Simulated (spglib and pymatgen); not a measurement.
A powder of Zr2HC is trigonal.

Simulated powder pattern, Cu Kα, λ = 1.54184 Å (kinematic, ideal powder, no thermal factors, no anomalous dispersion; the 18 strongest lines at most, above 1 %, up to 2θ = 90°):

```tsv
2θ (°)	I/Imax (%)
16.22	4.0
30.90	19
32.77	23
35.09	100
45.66	21
54.95	20
60.01	20
64.38	2.4
65.47	19
66.88	15
68.70	2.9
74.15	4.7
77.21	3.8
85.74	7.6
89.62	2.1
```

### Question
Index the lines and give the lattice centring and cell parameters.

### Answer
Centring P, a = b = 3.3419 Å, c = 5.4651 Å, α = β = 90.00°, γ = 120.00°. Lines: 16.22° (0001), 30.90° (1 0 -1 0), 32.77° (0002), 35.09° (1 0 -1 1)+(0 1 -1 1), 45.66° (1 0 -1 2)+(0 1 -1 2), 54.95° (1 1 -2 0), 60.01° (0 1 -1 3)+(1 0 -1 3), 64.38° (2 0 -2 0), 65.47° (1 1 -2 2), 66.88° (2 0 -2 1)+(0 2 -2 1), 68.70° (0004), 74.15° (0 2 -2 2)+(2 0 -2 2), 77.21° (1 0 -1 4)+(0 1 -1 4), 85.74° (2 0 -2 3)+(0 2 -2 3), 89.62° (2 1 -3 0). The structure behind the pattern has space group P3m1 (No. 156); the lines alone need not fix it.

Coordinates from mp-1215471 of the Materials Project (computed, not measured). (spglib and pymatgen; tolerance 0.01 Å.)
